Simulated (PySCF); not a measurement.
Gas-phase reaction: 2 HCl + 4 AlCl2 → AlH2Cl + 3 AlCl3

Energies from PySCF, thermal terms from the rigid-rotor harmonic-oscillator model, ideal gas at 1 bar. † marks an energy on the PBE0/def2-TZVP geometry and frequencies; other levels use their own. 6-31G* has spherical d functions here. Open shells (unrestricted): AlCl2 (multiplicity 2); the rest are closed-shell singlets. B3LYP is the form with VWN-RPA correlation. AlH2Cl: computed as isolated molecules; such fragments, hydroxides, amides, oligomers or adducts are transient or little studied in the gas.

| level | ΔH°(298 K), kJ |
|---|---|
| B3LYP/6-31G* | ? |
| BLYP/def2-TZVP† | ? |
| HF/6-31G* | -677 |
| PBE/def2-SVP | -748 |
| PBE/def2-TZVP† | -715 |
| PBE0/def2-SVP† | ? |
| PBE0/def2-TZVP | ? |
| ωB97M-V/def2-TZVP† | -827 |

**Question.** Fill in the missing entries.

**Answer.** 
- B3LYP/6-31G*, ΔH°(298 K), kJ: -750
- BLYP/def2-TZVP†, ΔH°(298 K), kJ: -712
- PBE0/def2-SVP†, ΔH°(298 K), kJ: -772
- PBE0/def2-TZVP, ΔH°(298 K), kJ: -743
